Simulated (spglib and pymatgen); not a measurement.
```
CELL_PARAMETERS angstrom
      4.21967    -2.40822     0.00000
      4.21967     2.40822     0.00000
      0.00000     0.00000     4.76961
ATOMIC_POSITIONS crystal
  Ta 0.76914 0.23086 0.75000
  Ta 0.23086 0.76914 0.25000
  Pt 0.55590 0.11978 0.25000
  Pt 0.44410 0.88022 0.75000
  Pt 0.11978 0.55590 0.75000
  Pt 0.88022 0.44410 0.25000
```

Q: Compute the reciprocal basis b1, b2, b3 (a_i·b_j = 2π δ_ij).

A: rows in 1/Å:
```
 0.7445  -1.3045   0.0000
 0.7445   1.3045   0.0000
 0.0000   0.0000   1.3173
```

Zone volume 2.559 Å⁻³.

Q: Reduce the Γ-centred 6×6×5 Monkhorst–Pack mesh by symmetry and time reversal: how many points are left?

A: 39 of 180.

Structure: Materials Project mp-30849, relaxed with DFT. Analysis: spglib and pymatgen, 0.01 Å.
